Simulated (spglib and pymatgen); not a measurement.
Space group P4/nmm, origin choice 1 (No. 129); a = b = 5.715 Å, c = 4.107 Å, α = β = γ = 90.00°

| atom | site | symmetry | x | y | z |
|---|---|---|---|---|---|
| H | 8i | .m. | 0.1478 | 0.0000 | 0.1452 |
| Br | 2c | 4mm | 0.5000 | 0.0000 | 0.4583 |
| N | 2a | -4m2 | 0.0000 | 0.0000 | 0.0000 |

Task: Expand the sites to the full conventional cell.

Result: 12 atoms, in fractional coordinates:

| atom | x | y | z |
|---|---|---|---|
| H | 0.0000 | 0.1478 | 0.8548 |
| H | 0.0000 | 0.8522 | 0.8548 |
| H | 0.1478 | 0.0000 | 0.1452 |
| H | 0.3522 | 0.5000 | 0.8548 |
| H | 0.5000 | 0.3522 | 0.1452 |
| H | 0.5000 | 0.6478 | 0.1452 |
| H | 0.6478 | 0.5000 | 0.8548 |
| H | 0.8522 | 0.0000 | 0.1452 |
| Br | 0.0000 | 0.5000 | 0.5417 |
| Br | 0.5000 | 0.0000 | 0.4583 |
| N | 0.0000 | 0.0000 | 0.0000 |
| N | 0.5000 | 0.5000 | 0.0000 |

The structure is the DFT-relaxed one (GGA, GGA+U or r2SCAN) of Materials Project entry mp-23675. (spglib and pymatgen; tolerance 0.01 Å.)
